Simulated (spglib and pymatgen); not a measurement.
# Tm(Fe2Si)2 structure problem

An unreduced description of a crystal follows.

```yaml
crystal:
  lattice:
    - [7.04012, 7.04012, 3.76160]
    - [0.00000, -7.04012, 3.76160]
    - [7.04012, 7.04012, 0.00000]
  atoms:
    - { symbol: Fe, position: [0.11215, 0.37744, 0.87537] }
    - { symbol: Fe, position: [0.11215, 0.37744, 0.43644] }
    - { symbol: Fe, position: [0.31769, 0.67190, 0.46429] }
    - { symbol: Fe, position: [0.31769, 0.67190, 0.73090] }
    - { symbol: Fe, position: [0.64537, 0.84422, 0.07554] }
    - { symbol: Fe, position: [0.43983, 0.54976, 0.78108] }
    - { symbol: Fe, position: [0.43983, 0.54976, 0.04769] }
    - { symbol: Fe, position: [0.64537, 0.84422, 0.63661] }
    - { symbol: Si, position: [0.87876, 0.11083, 0.03674] }
    - { symbol: Si, position: [0.81726, 0.67233, 0.59824] }
    - { symbol: Si, position: [0.94026, 0.54933, 0.91374] }
    - { symbol: Si, position: [0.87876, 0.11083, 0.47524] }
    - { symbol: Tm, position: [0.37876, 0.11083, 0.75599] }
    - { symbol: Tm, position: [0.87876, 0.11083, 0.75599] }
```

Task: Find the space group, the conventional cell and the occupied Wyckoff positions.

Result: Tetragonal, point group 4/mmm, Pearson symbol tP14; the primitive cell holds 14 atoms. Sites, in one of the equivalent choices of origin:

Space group P4₂/mnm (No. 136); a = b = 7.0401 Å, c = 3.7616 Å, α = β = γ = 90.00°

| atom | site | symmetry | x | y | z |
|---|---|---|---|---|---|
| Tm | 2a | m.mm | 0.0000 | 0.0000 | 0.0000 |
| Fe | 8i | m.. | 0.1472 | 0.5862 | 0.0000 |
| Si | 4f | m.2m | 0.7192 | 0.7192 | 0.0000 |

Coordinates from mp-1104799 of the Materials Project (computed, not measured). Analysis: spglib and pymatgen, 0.01 Å.
